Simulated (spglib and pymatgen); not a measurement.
Simulated powder pattern, Fe Kα, λ = 1.93735 Å (kinematic, ideal powder, no thermal factors, no anomalous dispersion; the 14 strongest lines at most, above 1 %, up to 2θ = 90°):

```csv
2θ (°),I/Imax (%)
40.40,48
40.74,99
40.78,49
40.97,100
50.34,21
50.67,22
58.39,32
59.11,30
59.56,30
73.53,20
74.01,22
74.44,20
74.53,18
74.70,20
```

Q: Pick the candidate that matches the pattern.
A. BaYFe2O5, Pmma (No. 51), a = 7.9488 Å, b = 3.9709 Å, c = 7.7035 Å, α = β = γ = 90.00°
B. BaYCo4O7, P6₃mc (No. 186), a = b = 6.4002 Å, c = 10.4209 Å, α = β = 90.00°, γ = 120.00°
C. Y2MnCrO6, P2₁/c (No. 14), a = 7.6240 Å, b = 5.3349 Å, c = 5.7164 Å, α = γ = 90.00°, β = 90.44°
D. BaYMn2O6, C2/m (No. 12), a = 7.9434 Å, b = 7.8013 Å, c = 7.8561 Å, α = γ = 90.00°, β = 90.52°

A: D, BaYMn2O6, C2/m (No. 12), a = 7.9434 Å, b = 7.8013 Å, c = 7.8561 Å, α = γ = 90.00°, β = 90.52°

Other candidates: Y2MnCrO6, DFT-relaxed, Materials Project mp-1189214; BaYFe2O5, DFT-relaxed, Materials Project mp-542205; BaYCo4O7, DFT-relaxed, Materials Project mp-19151.

Structure: Materials Project mp-555455, relaxed with DFT. (spglib and pymatgen; tolerance 0.01 Å.)
